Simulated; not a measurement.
## Stack of 1T-NiSe2 under CrSi2P4, upper layer turned by 180° in a perpendicular field

Aim: how the stack of 1T-NiSe2 under CrSi2P4, upper layer turned by 180° screens a field along its normal, and what the field does to its bands. A positive field points along +c.

Calculated with an electronic-structure code; plane-wave DFT, LDA, built-in PAW.

### Step 1. Set-up

The cell holds 10 atoms: 2 Se, 1 Ni, 4 P, 2 Si and 1 Cr. Cell: a = 3.515 Å, b = 3.515 Å, c = 57.243 Å, α = 90.0°, β = 90.0°, γ = 120.0°. Regions: layer 1: 1T-NiSe2, 3 atoms (2 Se and 1 Ni); layer 2: CrSi2P4, 7 atoms (4 P, 2 Si and 1 Cr). Vacuum lies along c.

### Step 2. Relaxing the slab

The starting cell is a guess, so the in-plane lattice and the atoms are relaxed first, with the slab cut off from its images along the normal.

Input file input.yaml:

```yaml
crystal:
  lattice:
    - [3.515, 0.0, 0.0]
    - [-1.7575, 3.0440792943, 0.0]
    - [0.0, 0.0, 57.2433940636]
  atoms:
    - { symbol: Se, position: [0.6666666667, 0.3333333333, 0.3851972854] }
    - { symbol: Ni, position: [0.0, 0.0, 0.4047758243] }
    - { symbol: Se, position: [0.3333333333, 0.6666666667, 0.4243543632] }
    - { symbol: P, position: [0.3333333333, 0.6666666667, 0.4793825468] }
    - { symbol: Si, position: [0.0, 0.0, 0.4906404002] }
    - { symbol: P, position: [0.0, 0.0, 0.5275005486] }
    - { symbol: Cr, position: [0.3333333333, 0.6666666667, 0.5470926307], spin: 1.0 }
    - { symbol: P, position: [0.0, 0.0, 0.5666847128] }
    - { symbol: Si, position: [0.0, 0.0, 0.6035448612] }
    - { symbol: P, position: [0.3333333333, 0.6666666667, 0.6148027146] }
  periodic: [true, true, false]
magnetization:
  spin_polarized: true
kpoints:
  mp_grid: { grid: [12, 12, 1] }
hamiltonian:
  xc: lda
scf:
  occupations: { method: fermi_dirac, width: 0.05 }
  convergence: { dr2_threshold: 1.0e-09 }
relax:
  f_tol: 0.004
  max_steps: 90
  cell: {}
output:
  write_potential: true
  write_density: true
  volumetric_format: npy
```

Command:

```sh
$ dft run input.yaml --threads 4 --pin off --max-ram 12288MiB --backend cpu --events-out ev --progress --plain --runs-dir out
```

Numbers of over 12 decimals in the logs are rounded to 6 here.

Log:

```text
Warning: relax.cell: scf.convergence.dr2_threshold = 1e-9 eV is looser than the 1.86700679985e-10 eV advised for a relaxation that steers and ends on the stress (1e-10 eV for each atom of the cell: 10, times the square of relax.cell.stress_2d_tol = 0.05 N/m over 23.1 Å (the atoms' height at the walk's start and 5 Å past either face), 2.160e-2 GPa, over a crystal's default 0.05). What an SCF threshold leaves in a stress goes as its square root, and in the free energy as the threshold itself, and one threshold admits the most on a small cell: [figures from the program's tests cut] Set scf.convergence.dr2_threshold to 1.86700679985e-10 eV or tighter. [rest of the remark cut]
Engine: dft, x86_64-unknown-linux-gnu
Pseudopotentials: kind: paw
Pseudopotential: Se, paw, valence charge 16, recommended cutoff 420 eV (normal), Se.paw
Pseudopotential: Ni, paw, valence charge 18, recommended cutoff 420 eV (normal), Ni.paw
Pseudopotential: P, paw, valence charge 5, recommended cutoff 420 eV (normal), P.paw
Pseudopotential: Si, paw, valence charge 4, recommended cutoff 420 eV (normal), Si.paw
Pseudopotential: Cr, paw, valence charge 14, recommended cutoff 420 eV (normal), Cr.paw
Functional definition: SPW92
  exchange = slater_x
  correlation = pw_c
Crystal: 10 atoms, lattice volume = 612.501 Å³
Basis set: ecut = 420 eV, 11897 PW (Γ)
Bands: 57, of which v1, the nominal top of the filled ones, is band 46 counted from 1 (45 counted from 0)
Symmetry: 6 space group operations
Space group: P3m1 (ITA 156), of the structure as read, at distance tolerance 8.5e-5 Å
Magnetic group: BNS 156.49 (UNI 1279), of the structure as read, at distance tolerance 8.5e-5 Å
k-points: 19 of 144 (time reversal used)
Non-local potential: Se, projectors of the file, l = 0: 2, l = 1: 2, l = 2: 3, l = 3: 1
Non-local potential: Ni, projectors of the file, l = 0: 3, l = 1: 2, l = 2: 3, l = 3: 1
Non-local potential: P, projectors of the file, l = 0: 2, l = 1: 2, l = 2: 2
Non-local potential: Si, projectors of the file, l = 0: 2, l = 1: 2, l = 2: 2
Non-local potential: Cr, projectors of the file, l = 0: 3, l = 1: 2, l = 2: 3, l = 3: 1
PAW form: soft (Blöchl's): semilocal exchange-correlation on the pseudo side does not see the compensation charge
PAW frozen core: Se, regenerated for the run's functional, and the local potential with it (the file was generated under x = pbe(κ = 0.804, μ = 0.219515), c = pbe(β = 0.066725))
PAW frozen core: Ni, regenerated for the run's functional, and the local potential with it (the file was generated under x = pbe(κ = 0.804, μ = 0.219515), c = pbe(β = 0.066725))
PAW frozen core: P, regenerated for the run's functional, and the local potential with it (the file was generated under x = pbe(κ = 0.804, μ = 0.219515), c = pbe(β = 0.066725))
PAW frozen core: Si, regenerated for the run's functional, and the local potential with it (the file was generated under x = pbe(κ = 0.804, μ = 0.219515), c = pbe(β = 0.066725))
PAW frozen core: Cr, regenerated for the run's functional, and the local potential with it (the file was generated under x = pbe(κ = 0.804, μ = 0.219515), c = pbe(β = 0.066725))
PAW one-centre angular grid: Se, 590 points (default); XC on 64 Gauss nodes
PAW one-centre angular grid: Ni, 590 points (default); XC on 64 Gauss nodes
PAW one-centre angular grid: P, 110 points (default); XC on 64 Gauss nodes
PAW one-centre angular grid: Si, 110 points (default); XC on 64 Gauss nodes
PAW one-centre angular grid: Cr, 590 points (default); XC on 64 Gauss nodes
Initial density: superposition of atomic densities (neutral atoms: chi_scale 0, normalization atom)
Starting moments: Σ|m| = 1 μB on 1 of 10 sites
Initial wavefunctions: pseudopotential atomic-orbital guess
Functional: x = slater, c = lda
SCF iter   1: F=—  HF=-23986.849201 eV  |F-HF|=—  |Δ(HF+E_count)|=         —  Δρ=2.56e-2 (↑2.56e-2 ↓2.19e-2)  dr2=2.48e1  dr2_m=6.29e-2  M=0.633 μB ∫|m|=0.833 μB  β_m=0.30  ethr=3.10e-3  ⟨swp⟩=16.4  Hψ=15079  notcnv=0  defer=11
Mixer restart at iter 1: flushing history
preconditioner: auto → LDOS  [metal: Δε(μ)=0.026 eV  Ē_g=8.103 eV  σ=0.050 eV  W_gap=0.13  n_scr=36 (ndim 8)  ℏωp=11.2 eV  f_vac=0.701  D(μ)=2.12/eV (n_scr^D=14)]
spin=Collinear: LDOS preconditioning applied to the charge; magnetization (m = ρ↑ − ρ↓) channel mixes plain (no charge-response kernel on spin).
SCF iter   2: F=—  HF=-23983.820983 eV  |F-HF|=—  |Δ(HF+E_count)|=    3.03e0  Δρ=1.09e-2 (↑1.09e-2 ↓9.95e-3)  dr2=4.21e0  dr2_m=3.00e-2  M=0.600 μB ∫|m|=0.847 μB  β_m=0.38  ethr=3.10e-3  ⟨swp⟩=4.6  Hψ=5273  notcnv=0  defer=86
SCF iter   3: F=—  HF=-23983.798548 eV  |F-HF|=—  |Δ(HF+E_count)|=   2.24e-2  Δρ=4.41e-3 (↑4.41e-3 ↓4.28e-3)  dr2=5.45e-1  dr2_m=1.08e-2  M=0.605 μB ∫|m|=0.832 μB  β_m=0.51  ethr=3.10e-3  ⟨swp⟩=3.1  Hψ=3823  notcnv=0  defer=84
SCF iter   4: F=—  HF=-23984.102977 eV  |F-HF|=—  |Δ(HF+E_count)|=   3.04e-1  Δρ=9.80e-4 (↑9.32e-4 ↓9.80e-4)  dr2=3.91e-2  dr2_m=1.76e-3  M=0.579 μB ∫|m|=0.790 μB  β_m=0.56  ethr=5.92e-4  ⟨swp⟩=3.7  Hψ=4684  notcnv=0  defer=82
SCF iter   5: F=—  HF=-23984.124206 eV  |F-HF|=—  |Δ(HF+E_count)|=         —  Δρ=1.77e-3 (↑1.77e-3 ↓1.53e-3)  dr2=2.11e-2  dr2_m=1.05e-2  M=0.510 μB ∫|m|=0.679 μB  β_m=0.56  ethr=4.25e-5  ⟨swp⟩=2.8  Hψ=4124  notcnv=0  defer=81
SCF iter   6: F=—  HF=-23984.135560 eV  |F-HF|=—  |Δ(HF+E_count)|=   1.14e-2  Δρ=6.13e-4 (↑6.13e-4 ↓5.81e-4)  dr2=7.11e-4  dr2_m=1.90e-3  M=0.513 μB ∫|m|=0.670 μB  β_m=0.68  ethr=2.29e-5  ⟨swp⟩=2.9  Hψ=3754  notcnv=0  defer=81
SCF iter   7: F=—  HF=-23984.136570 eV  |F-HF|=—  |Δ(HF+E_count)|=   1.01e-3  Δρ=4.69e-4 (↑4.69e-4 ↓4.14e-4)  dr2=2.44e-3  dr2_m=3.75e-4  M=0.506 μB ∫|m|=0.653 μB  β_m=0.65  ethr=7.73e-7  ⟨swp⟩=3.2  Hψ=5152  notcnv=0  defer=81
SCF iter   8: F=—  HF=-23984.136121 eV  |F-HF|=—  |Δ(HF+E_count)|=   4.48e-4  Δρ=1.17e-4 (↑1.07e-4 ↓1.17e-4)  dr2=1.88e-4  dr2_m=1.93e-5  M=0.506 μB ∫|m|=0.649 μB  β_m=0.73  ethr=7.73e-7  ⟨swp⟩=2.9  Hψ=4505  notcnv=0  defer=81
SCF iter   9: F=—  HF=-23984.136213 eV  |F-HF|=—  |Δ(HF+E_count)|=   9.14e-5  Δρ=5.13e-5 (↑5.11e-5 ↓5.13e-5)  dr2=5.31e-5  dr2_m=2.17e-6  M=0.505 μB ∫|m|=0.646 μB  β_m=0.79  ethr=2.04e-7  ⟨swp⟩=2.9  Hψ=3606  notcnv=0  defer=81
SCF iter  10: F=—  HF=-23984.136226 eV  |F-HF|=—  |Δ(HF+E_count)|=   1.29e-5  Δρ=1.65e-5 (↑1.21e-5 ↓1.65e-5)  dr2=9.75e-6  dr2_m=4.87e-7  M=0.504 μB ∫|m|=0.644 μB  β_m=0.70  ethr=5.77e-8  ⟨swp⟩=2.8  Hψ=4008  notcnv=0  defer=81
[...]
SCF iter   4: F=—  HF=-23986.298680 eV  |F-HF|=—  |Δ(HF+E_count)|=   2.11e-6  Δρ=6.21e-6 (↑6.21e-6 ↓6.21e-6)  dr2=1.32e-5  dr2_m=3.94e-14  M=0.000 μB ∫|m|=0.000 μB  β_m=0.28  ethr=2.05e-8  ⟨swp⟩=2.6  Hψ=2766  notcnv=0
SCF iter   5: F=—  HF=-23986.298681 eV  |F-HF|=—  |Δ(HF+E_count)|=   1.72e-7  Δρ=3.16e-6 (↑3.16e-6 ↓3.16e-6)  dr2=2.55e-7  dr2_m=3.14e-14  M=0.000 μB ∫|m|=0.000 μB  β_m=0.32  ethr=1.44e-8  ⟨swp⟩=1.9  Hψ=2529  notcnv=0
SCF iter   6: F=—  HF=-23986.298683 eV  |F-HF|=—  |Δ(HF+E_count)|=   2.44e-6  Δρ=1.71e-6 (↑1.71e-6 ↓1.71e-6)  dr2=1.36e-7  dr2_m=1.06e-13  M=-0.000 μB ∫|m|=0.000 μB  β_m=0.32  ethr=2.77e-10  ⟨swp⟩=3.0  Hψ=3863  notcnv=0
SCF iter   7: F=—  HF=-23986.298684 eV  |F-HF|=—  |Δ(HF+E_count)|=   1.08e-6  Δρ=9.56e-7 (↑9.56e-7 ↓9.56e-7)  dr2=4.72e-8  dr2_m=7.02e-14  M=-0.000 μB ∫|m|=0.000 μB  β_m=0.28  ethr=1.47e-10  ⟨swp⟩=2.4  Hψ=3019  notcnv=0
SCF iter   8: F=—  HF=-23986.298685 eV  |F-HF|=—  |Δ(HF+E_count)|=   5.92e-7  Δρ=4.34e-7 (↑4.34e-7 ↓4.32e-7)  dr2=9.06e-9  dr2_m=4.30e-14  M=-0.000 μB ∫|m|=0.000 μB  β_m=0.29  ethr=5.13e-11  ⟨swp⟩=2.7  Hψ=3444  notcnv=0
SCF iter   9: F=—  HF=-23986.298685 eV  |F-HF|=—  |Δ(HF+E_count)|=   8.35e-8  Δρ=1.67e-7 (↑1.66e-7 ↓1.67e-7)  dr2=3.51e-9  dr2_m=9.10e-15  M=-0.000 μB ∫|m|=0.000 μB  β_m=0.35  ethr=9.85e-12  ⟨swp⟩=2.6  Hψ=3586  notcnv=0
SCF iter  10: F=—  HF=-23986.298685 eV  |F-HF|=—  |Δ(HF+E_count)|=   5.68e-9  Δρ=8.40e-8 (↑8.37e-8 ↓8.40e-8)  dr2=2.20e-9  dr2_m=5.99e-15  M=-0.000 μB ∫|m|=0.000 μB  β_m=0.32  ethr=3.82e-12  ⟨swp⟩=2.2  Hψ=3173  notcnv=0
SCF iter  11: F=—  HF=-23986.298685 eV  |F-HF|=—  |Δ(HF+E_count)|=  1.89e-10  Δρ=4.70e-8 (↑4.67e-8 ↓4.70e-8)  dr2=3.99e-10  dr2_m=3.13e-15  M=0.000 μB ∫|m|=0.000 μB  β_m=0.33  ethr=2.39e-12  ⟨swp⟩=1.8  Hψ=2543  notcnv=0
SCF iter  12: F=-23986.298685 eV  HF=-23986.298685 eV  |F-HF|=8.11e-10  |Δ(HF+E_count)|=  2.91e-10  Δρ=3.50e-8 (↑3.50e-8 ↓3.47e-8)  dr2=4.40e-11  dr2_m=1.07e-15  M=0.000 μB ∫|m|=0.000 μB  ethr=1.00e-12  ⟨swp⟩=9.6  Hψ=15329  notcnv=0
the starting moments were not kept: the SCF closed with an absolute magnetisation of 4.5e-8 μB, where they sum to 1 μB in size (1 site). That is at most 0.1 of that sum. Measured as dr2_m measures the in/out step, that magnetisation stands 2.9e-16 eV from none, at or under the dr2_threshold of 1.0e-9 eV: it is no larger than a step whose dr2_m would equal this threshold.
SCF 14 converged in 12 iterations: F = -23986.298685 eV  dr2 = 4.40e-11
relax step  14: F+E_penalty+E_count = -23986.29868486 eV  Δ(F+E_penalty+E_count) = +3.636e-3 eV  max|allowed force component| = 2.210e-3 eV/Å  Δτ_max = 0.0000 Å  P = -0.048 N/m  Ω = 560.647 Å³  fix = [c, alpha, beta]  reactions: c -0.000 N/m  stress off target by 4.78e-2 N/m on what of the cell is left free  SCF on the basis re-selected at this cell (its energy is not comparable with the rows above)  (12 SCF iters)
basis re-selected at this cell: Δ(F+E_penalty+E_count) = +3.636e-3 eV, ΔP = -0.050 N/m vs the last step (what re-selecting the basis moved, of the pressure what is left beyond the Pulay correction that the steps carried, after the strain that the cell walked since its last selection, with what the two solves' SCF thresholds leave and, on support functions, any second-order correction that the steps lacked; it is no m [...]
WARN: The output density's exchange-correlation potential varies sharply where the density is thin. Do not read a vacuum level from v_tot or v_xc, or from such a field of the output density. On a cell that repeats whose density bears no net charge and no dipole along the vacuum's axis use v_es (v_loc + v_h of the components); under efield.dipole_correction with no amplitude use v_es + v_field, which holds any externa [...]
SCF converged after 12 iterations
Magnetization: 0.0000 μB (46.0000 up, 46.0000 down)
Absolute magnetization: 0.0000 μB (∫|ρ↑−ρ↓|, with the PAW one-centre terms)
Spin contamination: 0.0000 ħ² per cell (⟨S²⟩ above its minimum at these occupations)
Per-site moments (μB) at R_I (Å): [(-4.167744945563374e-9, 0.958248), (7.180927267984239e-9, 0.958248), (-4.236285926503239e-9, 0.958738), (-1.0888628259748561e-9, 0.912458), (5.862631762902089e-10, 0.912458), (-1.9332557440715038e-9, 0.925762), (1.0389477939135926e-8, 0.961488), (-9.086476096063641e-10, 0.926629), (-8.137161499732987e-11, 0.911669), (-4.6246748208527853e-10, 0.911669)]
Free energy (F): -23986.298685 eV
Harris-Foulkes:  -23986.298685 eV  (|F-HF|=8.11e-10)
Internal energy: -23986.285874 eV  (E = F + TS)
E sigma→0 (E₀):  -23986.292280 eV
Entropy (-TS):   -0.012811 eV (-1.281 meV/atom)
Fermi energy:    -5.200765 eV
--- Per-component energies (eV) ---
  E_band       = -2734.520853
  E_kinetic    = 1240.037973
  E_local      = -682175.305768  (includes V_loc(G=0)·N_el)
  E_nonlocal   = -260.837701
  E_hartree    = 339833.892478
  E_xc         = -789.818631
  E_vxc        = -828.635127  (∫ρ·V_xc dr)
  E_paw        = -9490.635243  (= ΣΔE_a)
  E_vpaw       = -377.565917  (= ΣTr[D̂ρ^β])
  E_aug_tail   = -0.000421  (compensation charges beyond the density's cutoff)
  E_ewald      = 327650.509402
  E_core_change = 5.872037  (= ΣΔE_core)
  E_smearing   = -0.012811  (= −TS)
  E_closure    = -0.000000  (closes the sum)
  Σ components = -23986.298685   (vs F -23986.298685, Δ=0.00e0)
--- Forces (eV/Å), atoms counted from 1 ---
  atom   1  Se     0.00000000     0.00000000    -0.00068411
  atom   2  Ni    -0.00000000    -0.00000000     0.00032403
  atom   3  Se     0.00000000     0.00000000     0.00020359
  atom   4  P     -0.00000000     0.00000000    -0.00190896
  atom   5  Si     0.00000000    -0.00000000     0.00157560
  atom   6  P      0.00000000     0.00000000     0.00073956
  atom   7  Cr     0.00000000    -0.00000000    -0.00224770
  atom   8  P      0.00000000     0.00000000     0.00055764
  atom   9  Si    -0.00000000    -0.00000000     0.00138458
  atom  10  P     -0.00000000     0.00000000    -0.00032482
  max |Σ_I F_I| component: 3.81e-4 eV/Å
--- 2D stress c σ (N/m, compression-positive) ---
       -0.047827      -0.000000       0.000000
       -0.000000      -0.047827       0.000000
        0.000000       0.000000      -0.000000
  P = ½ c Tr σ = -0.0478 N/m
--- Band table (eV; the first three rows and the last of 38) ---
  k-point 0 ↑: bands = [... 42 lower, -5.9040, -5.4549, -4.9281, -4.9281, -3.3100, -3.3100, -2.6512, -2.6512, ... 7 higher]
  k-point 1 ↑: bands = [... 42 lower, -5.9760, -5.4860, -5.3622, -5.0579, -3.8359, -3.3868, -2.9659, -2.8585, ... 7 higher]
  k-point 2 ↑: bands = [... 42 lower, -6.1903, -5.8880, -5.5803, -5.4303, -4.7813, -3.5295, -3.5293, -3.4413, ... 7 higher]
  k-point 18 ↓: bands = [... 42 lower, -6.9847, -6.8844, -6.4085, -5.7104, -5.1850, -4.9020, -4.8108, -4.3583, ... 7 higher]
  the weakly bound empty levels are not read free of the cell's end (no_gap_told)
--- Relaxed structure (13 steps of the walk, 12 accepted, 1 SCFs on fresh bases) ---
  F+E_penalty+E_count = -23986.29868486 eV   max|allowed force component| = 2.210e-3 eV/Å   (the final SCF, on the basis selected at the relaxed cell)
  cell:  # Å, volume = 560.6474 Å³
    - [3.362923, 0, 0]
    - [-1.681461, 2.912377, 0]
    - [0, 0, 57.2433940636]
  atoms:
    - { symbol: Se, position: [0.666667, 0.333333, 0.366971] }
    - { symbol: Ni, position: [-7.4014868307267e-18, -3.1456319030184505e-17, 0.389252] }
    - { symbol: Se, position: [0.333333, 0.666667, 0.411570] }
    - { symbol: P, position: [0.333333, 0.666667, 0.473461] }
    - { symbol: Si, position: [-7.401486830726663e-18, -3.1456319030184443e-17, 0.491976] }
    - { symbol: P, position: [-7.401486830726663e-18, -3.1456319030184443e-17, 0.531181] }
    - { symbol: Cr, position: [0.333333, 0.666667, 0.553711] }
    - { symbol: P, position: [-7.40148683072667e-18, -3.145631903018445e-17, 0.576308] }
    - { symbol: Si, position: [-7.401486830726663e-18, -3.1456319030184443e-17, 0.615550] }
    - { symbol: P, position: [0.333333, 0.666667, 0.633995] }
```

Wall time 11 min (4 threads of Intel Xeon Platinum 8259CL at 2.50GHz (Skylake/Cascade Lake), shared host); peak memory 1.8 GiB; 44 min of CPU time.

Step by step:

| step | energy less that of the first step (eV) | largest force component (eV/Å) | volume (Å³) |
| --- | --- | --- | --- |
| 1 | 0.0000 | 2.9673 | 612.50 |
| 2 | -0.9518 | 2.0154 | 609.12 |
| 3 | -1.4915 | 0.7325 | 602.35 |
| 4 | -1.8073 | 0.5335 | 589.89 |
| 5 | -1.9942 | 0.3004 | 577.93 |
| 6 | -2.0817 | 0.2708 | 571.71 |
| 7 | -2.1420 | 0.1364 | 564.17 |
| 8 | -2.1625 | 0.2392 | 559.87 |
| 9 | -2.1616 | 0.1662 | 564.05 |
| 10 | -2.1658 | 0.0345 | 560.92 |
| 11 | -2.1661 | 0.0076 | 560.68 |
| 12 | -2.1661 | 0.0132 | 560.79 |
| 13 | -2.1661 | 0.0022 | 560.65 |
| 14* | -2.1625 | 0.0022 | 560.65 |

Relaxation steps marked * repeat the geometry before them on a plane-wave basis chosen anew for their cell, so energy and pressure can jump there. Relaxation step 9 was tried and not accepted.

Forces are held to the 6 operations that the run works with; a distortion that breaks them can't arise in this run.

| cell as run | before | after | change |
| --- | --- | --- | --- |
| a (Å) | 3.515 | 3.363 | -4.3 % |
| b (Å) | 3.515 | 3.363 | -4.3 % |

The atoms that moved most (Å, along periodic axes as changes of fractional coordinates times the final cell, across vacuum about the mean position):

| atom | dx | dy | dz | length |
| --- | --- | --- | --- | --- |
| P10 | 0.000 | 0.000 | 1.099 | 1.099 |
| Se1 | 0.000 | 0.000 | -1.043 | 1.043 |
| Ni2 | 0.000 | 0.000 | -0.889 | 0.889 |
| Se3 | 0.000 | 0.000 | -0.732 | 0.732 |
| Si9 | 0.000 | 0.000 | 0.687 | 0.687 |
| P8 | 0.000 | 0.000 | 0.551 | 0.551 |
| Cr7 | 0.000 | 0.000 | 0.379 | 0.379 |
| P4 | 0.000 | 0.000 | -0.339 | 0.339 |

This step gave:

```
energy at zero smearing : -23986.2923 eV
```

The lattice constant a goes from 3.515 to 3.363 Å.

(Part 1 of 4 ends here.)

[Logs are printed without paths, hosts, clocks, repeated set-up lines and the standing remarks that a program may print on its own settings, such as how far it seeks lower states.]

[Hosts, paths, dates, database ids (printed as entryN), source tags and the programs' standing remarks are cut or masked in the printed files.]

[Maps of the electrostatic potential energy from the program leave out the sawtooth potential of an applied field or a dipole correction, so their vacuum need not be flat; planar profiles and work functions include it.]
